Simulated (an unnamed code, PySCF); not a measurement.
Isomers of C4H8O: 1 is CCC(=O)C, 2 is C1CCOC1; one conformer of each (the lowest of an xTB search), B3LYP-D3(BJ)/def2-TZVP minima.
Isomer 1 (charge 0, multiplicity 1):
```json
[
 {"atom": "C", "x (Å)": "1.9199", "y (Å)": "-0.1174", "z (Å)": "-0.0090"},
 {"atom": "C", "x (Å)": "0.5242", "y (Å)": "0.4827", "z (Å)": "-0.0726"},
 {"atom": "C", "x (Å)": "-0.5929", "y (Å)": "-0.5417", "z (Å)": "0.0132"},
 {"atom": "C", "x (Å)": "-2.0026", "y (Å)": "0.0067", "z (Å)": "0.0528"},
 {"atom": "O", "x (Å)": "-0.3722", "y (Å)": "-1.7298", "z (Å)": "0.0530"},
 {"atom": "H", "x (Å)": "2.6781", "y (Å)": "0.6629", "z (Å)": "-0.0861"},
 {"atom": "H", "x (Å)": "2.0710", "y (Å)": "-0.6538", "z (Å)": "0.9278"},
 {"atom": "H", "x (Å)": "2.0734", "y (Å)": "-0.8307", "z (Å)": "-0.8182"},
 {"atom": "H", "x (Å)": "0.3680", "y (Å)": "1.2162", "z (Å)": "0.7262"},
 {"atom": "H", "x (Å)": "0.3782", "y (Å)": "1.0433", "z (Å)": "-1.0034"},
 {"atom": "H", "x (Å)": "-2.1585", "y (Å)": "0.5477", "z (Å)": "0.9902"},
 {"atom": "H", "x (Å)": "-2.1656", "y (Å)": "0.7206", "z (Å)": "-0.7576"},
 {"atom": "H", "x (Å)": "-2.7211", "y (Å)": "-0.8068", "z (Å)": "-0.0162"}
]
```
Isomer 2 (charge 0, multiplicity 1):
```xyz
13

C     -0.97110     0.51983    -0.13277
C      0.51127     0.96354    -0.20594
C      1.28744    -0.33374     0.07098
O      0.40503    -1.39078    -0.28427
C     -0.88092    -0.98528     0.16789
H     -1.47250     0.69408    -1.08419
H     -1.52912     1.05104     0.63805
H      0.75233     1.74018     0.51963
H      0.74864     1.35004    -1.19656
H      2.19518    -0.44170    -0.52087
H      1.55155    -0.40888     1.13506
H     -1.62428    -1.58628    -0.35379
H     -0.97351    -1.17205     1.24679
```

No zero-point or thermal terms.

Rows in STO-3G carry no dispersion term and start afresh at each structure.

Codes used: the unnamed code with Gaussian orbitals; PySCF for STO-3G rows, the dispersion terms.

Problem. One of these levels gives 0.444 eV for the electronic energy of isomer 2 less that of isomer 1. Which?
(A) BLYP-D4/def2-TZVPP
(B) wB97X-V/def2-TZVPP
(C) revPBE-D3(BJ)/def2-TZVPP
(D) HF/STO-3G

Solution. B, wB97X-V/def2-TZVPP. The others give -0.976 (HF/STO-3G), 0.703 (BLYP-D4/def2-TZVPP), 0.603 (revPBE-D3(BJ)/def2-TZVPP)
